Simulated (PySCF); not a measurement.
Gas-phase reaction: BF(OH)2 + BF3.H2O → B2O + 2 H2O + 4 F

Energies from PySCF, thermal terms from the rigid-rotor harmonic-oscillator model, ideal gas at 1 bar. † marks an energy on the PBE0/def2-TZVP geometry and frequencies; other levels use their own. MP2 freezes the core. Open shells (unrestricted): F (multiplicity 2); the rest are closed-shell singlets. Spin-orbit splitting is ignored; it lowers the true energy and changes the entropy of F. Adducts (BF3.H2O) have no counterpoise correction, and HF, PBE, BLYP, B3LYP and PBE0 lack dispersion. BF(OH)2, BF3.H2O: computed as isolated molecules; such fragments, hydroxides, amides, oligomers or adducts are transient or little studied in the gas. MP2 isn't extrapolated to the basis-set limit. Strong static correlation: B2O.

PBE/def2-SVP gives ΔH°(298 K) = 2668 kJ.

Problem. What do PBE/def2-TZVP†, PBE0/def2-QZVP†, MP2/def2-TZVPP† give?

Solution. PBE/def2-TZVP†: 2545 kJ; PBE0/def2-QZVP†: 2467 kJ; MP2/def2-TZVPP†: 2573 kJ. For scale, ΔH°(298 K) is 2668 kJ at this level, 2471 kJ at ωB97M-V/def2-TZVP†, and runs from 1916 to 2951 kJ over the 19 levels computed († marks an energy on the PBE0/def2-TZVP geometry).
